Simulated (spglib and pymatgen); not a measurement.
Sr$_{2}$YCu$_{3}$(PbO$_{4}$)$_{2}$ in Pmc2₁

Space group Pmc2₁ (No. 26); a = 15.485 Å, b = 5.360 Å, c = 5.336 Å, α = β = γ = 90.00°

```
atom  site  symmetry       x       y       z
----  ----  --------  ------  ------  ------
Sr      4c         1  0.2212  0.2508  0.4957
Y       2a       m..  0.0000  0.2500  0.4998
Cu      4c         1  0.1041  0.2500  0.9992
Cu      2b       m..  0.5000  0.2739  0.4747
Pb      4c         1  0.3893  0.7489  0.4961
O       4c         1  0.0925  0.0000  0.2496
O       4c         1  0.2496  0.2430  0.9936
O       4c         1  0.3812  0.2955  0.4606
O       4c         1  0.0932  0.4996  0.2495
```

All Pb atoms are moved by 0.15 Å along [001], the rest is kept.

Task: What space group results, and how do the sites split?

Result: Orthorhombic, point group mm2 (order 4, from 4), Pearson symbol oP32. (No energy is implied.) Sites in one of the equivalent settings:

Space group Pmc2₁ (No. 26); a = 15.485 Å, b = 5.360 Å, c = 5.336 Å, α = 90.00°, β = 90.00°, γ = 90.00°

```json
[
 {"atom": "Sr", "site": "4c", "symmetry": "1", "x": "0.2212", "y": "0.2508", "z": "0.4957"},
 {"atom": "Y", "site": "2a", "symmetry": "m..", "x": "0.0000", "y": "0.2500", "z": "0.4998"},
 {"atom": "Cu", "site": "4c", "symmetry": "1", "x": "0.1041", "y": "0.2500", "z": "0.9992"},
 {"atom": "Cu", "site": "2b", "symmetry": "m..", "x": "0.5000", "y": "0.2739", "z": "0.4747"},
 {"atom": "Pb", "site": "4c", "symmetry": "1", "x": "0.3893", "y": "0.2511", "z": "0.0242"},
 {"atom": "O", "site": "4c", "symmetry": "1", "x": "0.0925", "y": "0.0000", "z": "0.2496"},
 {"atom": "O", "site": "4c", "symmetry": "1", "x": "0.2496", "y": "0.2430", "z": "0.9936"},
 {"atom": "O", "site": "4c", "symmetry": "1", "x": "0.3812", "y": "0.2955", "z": "0.4606"},
 {"atom": "O", "site": "4c", "symmetry": "1", "x": "0.0932", "y": "0.4996", "z": "0.2495"}
]
```

Coordinates from mp-578628 of the Materials Project (computed, not measured). (spglib and pymatgen; tolerance 0.01 Å.)
